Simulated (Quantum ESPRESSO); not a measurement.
```
LaRbS2
1.0
    2.15675     1.24520     7.65905
   -2.15675     1.24520     7.65905
    0.00000    -2.49040     7.65905
Rb La S
1 1 2
Direct
  0.00000   0.00000   0.00000
  0.50000   0.50000   0.50000
  0.76697   0.76697   0.76697
  0.23303   0.23303   0.23303
```
Geometry: a computed entry of the Materials Project; it was not checked against measured cells. It is RbLaS2 in R-3m; whether this form has been observed was not checked. Stability against distortions was not tested. The run has no spin polarisation.

A lattice sum over point charges, one formal value an element (Rb +1, La +3, S -2), with no Sternheimer factor, costs far less than a self-consistent run. Taken along the main axis of each site's self-consistent tensor, it gives:

```
site            V along that axis, point charges (a.u.)
--------------  ---------------------------------------
Rb (atom 1)                                      -0.003
La (atom 2)                                      -0.002
S (atoms 3, 4)                                   -0.005
```

Problem. How do the values of PBE PAW (JTH datasets; density from pw.x of a modified build of Quantum ESPRESSO, gradients reconstructed from it by a script) compare?

Solution. 
```json
[
 {"site": "Rb", "Vzz, PAW (a.u.)": "-0.452", "PAW over point charges": "–"},
 {"site": "La", "Vzz, PAW (a.u.)": "0.728", "PAW over point charges": "–"},
 {"site": "S", "Vzz, PAW (a.u.)": "0.044", "PAW over point charges": "-8.0"}
]
```
Along that axis the sign differs on S.  Cores are frozen. Against all-electron runs on small test molecules, this scheme's |Vzz| missed by −3 % on S. Rb, La had no test against all-electron runs. Spin–orbit coupling is left out, a limit on La.
